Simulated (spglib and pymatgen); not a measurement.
# Hf2S: a form to analyse

```yaml
crystal:
  lattice:
    - [3.37427, 0.00000, 0.00000]
    - [-1.68714, 2.92220, 0.00000]
    - [0.00000, 0.00000, 11.71741]
  atoms:
    - { symbol: Hf, position: [0.66667, 0.33333, 0.89981] }
    - { symbol: Hf, position: [0.33333, 0.66667, 0.10019] }
    - { symbol: Hf, position: [0.33333, 0.66667, 0.39981] }
    - { symbol: Hf, position: [0.66667, 0.33333, 0.60019] }
    - { symbol: S, position: [0.00000, 0.00000, 0.75000] }
    - { symbol: S, position: [0.00000, 0.00000, 0.25000] }
```

Find the space group, the conventional cell and the occupied Wyckoff positions.

Hexagonal, point group 6/mmm, Pearson symbol hP6; the primitive cell holds 6 atoms. Sites, in one of the equivalent choices of origin:

Space group P6₃/mmc (No. 194); a = b = 3.374 Å, c = 11.717 Å, α = β = 90.00°, γ = 120.00°

```tsv
atom	site	symmetry	x	y	z
Hf	4f	3m.	0.3333	0.6667	0.1002
S	2b	-6m2	0.0000	0.0000	0.2500
```

Structure: Materials Project mp-10000, relaxed with DFT. Analysis: spglib and pymatgen, 0.01 Å.
